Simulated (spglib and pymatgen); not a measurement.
Yb4Cl6O in P6₃mc

Space group P6₃mc (No. 186); a = b = 8.9851 Å, c = 6.7815 Å, α = β = 90.00°, γ = 120.00°

```csv
atom,site,symmetry,x,y,z
Yb,2b,3m.,0.3333,0.6667,0.4300
Yb,6c,.m.,0.1988,0.3977,0.0019
Cl,6c,.m.,0.5354,0.0708,0.2122
Cl,6c,.m.,0.1385,0.2770,0.3875
O,2b,3m.,0.3333,0.6667,0.1067
```

In the conventional cell, repeated periodically, the Cl atom at (0.5354, 0.0708, 0.2122) of the first cell is removed; no atom relaxes.

Question: What space group results, and how do the sites split?

Answer: Monoclinic, point group m (order 2, from 12), Pearson symbol mS42. Sites in one of the equivalent settings:

Space group Cm (No. 8); a = 15.563 Å, b = 8.985 Å, c = 6.781 Å, α = 90.00°, β = 90.00°, γ = 90.00°

```csv
atom,site,symmetry,x,y,z
Yb,2a,m,0.1667,0.5000,0.9300
Yb,2a,m,0.3333,0.0000,0.4300
Yb,4b,1,0.4006,0.2017,0.0019
Yb,2a,m,0.3012,0.5000,0.5019
Yb,4b,1,0.0994,0.2983,0.5019
Yb,2a,m,0.1988,0.0000,0.0019
Cl,4b,1,0.2677,0.1969,0.7122
Cl,4b,1,0.2323,0.3031,0.2122
Cl,2a,m,0.4646,0.0000,0.7122
Cl,4b,1,0.4307,0.2922,0.3875
Cl,4b,1,0.0693,0.2078,0.8875
Cl,2a,m,0.1385,0.0000,0.3875
Cl,2a,m,0.3615,0.5000,0.8875
O,2a,m,0.1667,0.5000,0.6067
O,2a,m,0.3333,0.0000,0.1067
```

Structure: Materials Project mp-554831, relaxed with DFT. By spglib and pymatgen, symprec 0.01 Å.
